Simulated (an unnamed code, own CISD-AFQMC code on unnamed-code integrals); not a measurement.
H3AlGe, SMILES `[AlH2][GeH]` (triplet; the order of the spin states depends on the level) (charge 0, multiplicity 3). This triplet lies 0.24 eV above the relaxed singlet at the level composite: frozen-core CCSD(T) with HF/cc-pVQZ and the correlation energy extrapolated as X^-3 from cc-pVTZ and cc-pVQZ, plus CCSDT(Q) minus CCSD(T) in cc-pVDZ // PBE0-D3(BJ)/def2-TZVP (unnamed code); other levels give the other order.

Cartesian coordinates (Å):
SMILES: [GeH][AlH2]
```xyz
5

Al    -0.8866    -0.0346     0.0127
Ge     1.4655    -0.6149     0.0237
H     -1.9125    -1.2350     0.0945
H     -1.3129     1.4909    -0.0687
H      2.6465     0.3937    -0.0623
```
Charge 0, spin multiplicity 3.

Frozen-core correlation energies in cc-pVDZ at a geometry from PBE0-D3(BJ)/def2-TZVP, on an HF energy of -2318.95200 Ha (<S^2> = 2.01). Wave-function levels are from the unnamed code, the walk from an own CISD-AFQMC code on the unnamed code integrals (time step 0.005/Ha, trial state from CCSD amplitudes, largest double 0.03).

| level | correlation energy (mHa) |
|---|---|
| MP2 | -146.4 |
| CCSD | -182.3 |
| CCSD(T) | -187.3 |
| CCSDT(Q) | -188.4 |

Problem. What correlation energy does phaseless AFQMC give, and where does it lie among these levels?

Solution. -188.4 ± 0.2 mHa (one standard error). AFQMC minus each level: MP2 -41.9 mHa, CCSD -6.0 mHa, CCSD(T) -1.1 mHa, CCSDT(Q) +0.1 mHa.
